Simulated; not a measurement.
Candidate structures and what became of them. [B(Me)3]+. Multiplicity 2 throughout.

Start A:

```xyz
13

B     -0.0015    -0.0049     0.0015
C      1.5223    -0.1469    -0.3833
H      1.9099    -1.1442    -0.1832
H      2.1078     0.5302     0.2399
H      1.7459     0.1024    -1.4180
C     -0.5491    -0.6752     1.3208
H     -1.6158    -0.4675     1.4129
H     -0.0891    -0.2562     2.2142
H     -0.4296    -1.7555     1.3552
C     -0.9763     0.8017    -0.9419
H     -2.0054     0.8441    -0.5931
H     -0.9881     0.3484    -1.9334
H     -0.6311     1.8238    -1.0913
```
Charge +1, spin multiplicity 2.

The numbers are results of B3LYP (VWN5)/def2-TZVP, unrestricted, not measurements.

|  | start | first stationary point | final structure | point group; torsions C2-B1-C6-H7, C2-B1-C10-H11 (°) | ΔE (kcal/mol) |
|---|---|---|---|---|---|
| A | torsions set: C2-B1-C6-H7 = 180 deg, C2-B1-C10-H11 = 180 deg | minimum | same bonds | Cs; 153, -118 | 0.0 |
| B | torsions set: C2-B1-C6-H7 = 90 deg, C2-B1-C10-H11 = 180 deg | minimum | same bonds | Cs; 64, 174 | 0.0 |
| C | reference geometry (rough parent molecule geometry) | minimum | same bonds | Cs; -122, -180 | 0.2 |
| D | flat 2D drawing taken as the geometry | saddle of order 5 (D3h; mode on H; against the end: B–C 1.60 against 1.52/1.53/1.87 Å; C–H 1.11/1.13 against 1.08/1.09 Å; sorted bond angles differing by up to 67°, perhaps another electronic state) | same bonds | Cs; 121, 58 | 0.2 |
| E | torsions set: C2-B1-C6-H7 = 0 deg, C2-B1-C10-H11 = 60 deg | minimum | same bonds | Cs; 0, 59 | 0.2 |
| F | torsions set: C2-B1-C6-H7 = 180 deg, C2-B1-C10-H11 = 0 deg | minimum | same bonds | Cs; 153, 4 | 0.0 |
| G | torsions set: C2-B1-C6-H7 = 180 deg, C2-B1-C10-H11 = 120 deg | minimum | same bonds | Cs; 153, 127 | 0.0 |

A symmetric start tends to keep its symmetry and may stop on a saddle point; such points were followed down their imaginary modes. ΔE is the electronic energy of the final structure above the lowest one found. Bonds are judged by distance (1.2 times the sum of covalent radii, 1.32 for bridging hydrogen, 1.5 where pieces are held stiffly; atoms across a flat four-ring of two O, N, S or halogen bridges, and doubly bridged s-block atoms, are not joined). A few starts can't show that the lowest structure is among them.
